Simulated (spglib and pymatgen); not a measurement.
Simulated powder pattern, Fe Kα, λ = 1.93735 Å (kinematic, ideal powder, no thermal factors, no anomalous dispersion; the 14 strongest lines at most, above 1 %, up to 2θ = 90°):

| 2θ (°) | I/Imax (%) |
|---|---|
| 44.67 | 67 |
| 49.02 | 60 |
| 49.98 | 16 |
| 51.54 | 100 |
| 52.23 | 41 |
| 52.77 | 11 |
| 52.86 | 57 |
| 54.88 | 22 |
| 56.43 | 39 |
| 60.43 | 14 |
| 82.32 | 12 |
| 85.51 | 25 |
| 87.45 | 24 |
| 88.50 | 28 |

Question: Pick the candidate that matches the pattern.
(A) NbZn3, Pm-3m (No. 221), a = b = c = 3.9100 Å, α = β = γ = 90.00°
(B) Nb6Zn7, R-3m, hexagonal axes (No. 166), a = b = 5.0984 Å, c = 27.5153 Å, α = β = 90.00°, γ = 120.00°
(C) ZnS, P6₃mc (No. 186), a = b = 3.8080 Å, c = 18.6787 Å, α = β = 90.00°, γ = 120.00°
(D) ZnO, P6₃mc (No. 186), a = b = 3.2373 Å, c = 5.2221 Å, α = β = 90.00°, γ = 120.00°

Answer: B, Nb6Zn7, R-3m, hexagonal axes (No. 166), a = b = 5.0984 Å, c = 27.5153 Å, α = β = 90.00°, γ = 120.00°

Other candidates: NbZn3, DFT-relaxed, Materials Project mp-953; ZnS, DFT-relaxed, Materials Project mp-9946; ZnO, DFT-relaxed, Materials Project mp-2133.

Structure: Materials Project mp-1104372, relaxed with DFT. Worked out with spglib and pymatgen to 0.01 Å.
